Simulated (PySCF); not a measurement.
Gas-phase reaction: 2 P2 = P4

Computed with PySCF and rigid-rotor harmonic-oscillator thermochemistry at 1 bar. The comparison is the NASA 1993 polynomial table, which mixes measured and estimated data. † marks an energy on the PBE0/def2-TZVP geometry and frequencies; other levels use their own. MP2 and CCSD(T) freeze the core. 6-31G* has spherical d functions here. All species are closed-shell singlets. MP2 isn't extrapolated to the basis-set limit; its ΔH°(298 K) is -148.1 kJ in def2-SVP and -257.5 kJ in def2-TZVPP. CCSD(T) isn't extrapolated to the basis-set limit; its ΔH°(298 K) is -118.4 kJ in def2-SVP and -209.0 kJ in def2-TZVPP. The harmonic model lacks anharmonicity and excited electronic states, which grow with temperature; levels with a mode under 35 cm⁻¹ are left out. The table's entry may be an old estimate for P2, P4 (not checked at source).

```json
[
 {"level": "table", "ΔH°(298 K), kJ": "-228.4", "minus table": "-", "ΔG°(2500 K), kJ": "141.2"},
 {"level": "CCSD(T)/def2-SVP†", "ΔH°(298 K), kJ": "-118.4", "minus table": "110.0", "ΔG°(2500 K), kJ": "254.6"},
 {"level": "HF/6-31G*", "ΔH°(298 K), kJ": "-125.7", "minus table": "102.7", "ΔG°(2500 K), kJ": "249.6"},
 {"level": "HF/def2-TZVP†", "ΔH°(298 K), kJ": "-175.9", "minus table": "52.5", "ΔG°(2500 K), kJ": "197.1"},
 {"level": "M06-2X/def2-TZVP†", "ΔH°(298 K), kJ": "-280.4", "minus table": "-52.0", "ΔG°(2500 K), kJ": "92.7"},
 {"level": "MP2/def2-SVP†", "ΔH°(298 K), kJ": "-148.1", "minus table": "80.3", "ΔG°(2500 K), kJ": "224.9"},
 {"level": "PBE/def2-SVP", "ΔH°(298 K), kJ": "-236.3", "minus table": "-7.9", "ΔG°(2500 K), kJ": "132.8"},
 {"level": "PBE0/def2-SVP†", "ΔH°(298 K), kJ": "-249.7", "minus table": "-21.3", "ΔG°(2500 K), kJ": "123.4"},
 {"level": "PBE0/def2-TZVP", "ΔH°(298 K), kJ": "-295.2", "minus table": "-66.8", "ΔG°(2500 K), kJ": "77.9"},
 {"level": "LDA/def2-TZVP†", "ΔH°(298 K), kJ": "-332.6", "minus table": "-104.2", "ΔG°(2500 K), kJ": "40.4"},
 {"level": "ωB97X-V/def2-TZVP†", "ΔH°(298 K), kJ": "-278.2", "minus table": "-49.8", "ΔG°(2500 K), kJ": "94.9"}
]
```
